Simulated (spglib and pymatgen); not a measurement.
Space group F-43m (No. 216); a = b = c = 8.162 Å, α = β = γ = 90.00°

```csv
atom,site,symmetry,x,y,z
Na,4d,-43m,0.7500,0.7500,0.7500
Sr,4c,-43m,0.2500,0.2500,0.2500
Hf,4a,-43m,0.0000,0.0000,0.0000
Nb,4b,-43m,0.5000,0.5000,0.5000
O,24f,2.mm,0.0000,0.0000,0.2537
```

### Question
Treat the ions as point charges Na +1, Sr +2, Hf +4, Nb +5, O -2: what are the Madelung potentials and the lattice sum per formula unit?

### Answer
Ewald energy -381.77 eV per NaSrHfNbO6 (-36835 kJ/mol). Potentials: Na (4d) -12.33 V, Sr (4c) -18.50 V, Hf (4a) -43.23 V, Nb (4b) -51.34 V, O (24f) 23.71 V (zero of potential: the cell average). This is the point-charge term alone, without repulsion, polarisation or covalency.

The structure is the DFT-relaxed one (GGA, GGA+U or r2SCAN) of Materials Project entry mp-1521941. Analysis: spglib and pymatgen, 0.01 Å.
